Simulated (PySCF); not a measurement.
Gas-phase reaction: Sn(CH3)4 + 2 HCHO (formaldehyde) → Sn(OH)2 + C4H8 (cis-2-butene) + C2H6

Computed with PySCF and rigid-rotor harmonic-oscillator thermochemistry at 1 bar. † marks an energy on the PBE0/def2-TZVP geometry and frequencies; other levels use their own. MP2 freezes the core. All species are closed-shell singlets. B3LYP is the form with VWN-RPA correlation. Sn: scalar-relativistic def2 core potential, no spin-orbit coupling. Sn(OH)2: computed as isolated molecules; such fragments, hydroxides, amides, oligomers or adducts are transient or little studied in the gas. MP2 isn't extrapolated to the basis-set limit.

```tsv
level	ΔH°(298 K), kJ
B3LYP/def2-TZVP†	-253
MP2/def2-TZVPP†	-227
PBE0/def2-SVP†	?
PBE0/def2-TZVP	?
LDA/def2-TZVP†	-280
```

**Question.** Some entries are withheld; supply them.

**Answer.** 
- PBE0/def2-SVP†, ΔH°(298 K), kJ: -228
- PBE0/def2-TZVP, ΔH°(298 K), kJ: -243
